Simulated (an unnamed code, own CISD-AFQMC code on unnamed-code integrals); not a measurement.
HAlCl, SMILES `[AlH-][Cl]` (lower singlet) (charge -1, multiplicity 1). This singlet lies 1.12 eV below the relaxed triplet at the level composite: frozen-core CCSD(T) with HF/aug-cc-pVQZ and the correlation energy extrapolated as X^-3 from aug-cc-pVTZ and aug-cc-pVQZ, plus CCSDT(Q) minus CCSD(T) in aug-cc-pVDZ // B3LYP-D3(BJ)/def2-TZVPD (unnamed code).

Z-matrix (Å, degrees):
```
Al
H 1 1.6942
Cl 1 2.3314 2 94.90
```
Charge -1, spin multiplicity 1.

Frozen-core correlation energies in aug-cc-pVDZ at a geometry from B3LYP-D3(BJ)/def2-TZVPD, on an HF energy of -702.06627 Ha (<S^2> = 0.00, restricted and unstable towards unrestricted orbitals). Wave-function levels are from the unnamed code, the walk from an own CISD-AFQMC code on the unnamed code integrals (time step 0.005/Ha, trial state from CCSD amplitudes, largest double 0.10).

| level | correlation energy (mHa) |
|---|---|
| MP2 | -220.6 |
| CCSD | -250.9 |
| CCSD(T) | -257.9 |
| CCSDT(Q) | -259.2 |

Question: What correlation energy does phaseless AFQMC give, and where does it lie among these levels?

Answer: -258.5 ± 0.2 mHa (one standard error). AFQMC minus each level: MP2 -37.9 mHa, CCSD -7.7 mHa, CCSD(T) -0.6 mHa, CCSDT(Q) +0.7 mHa.
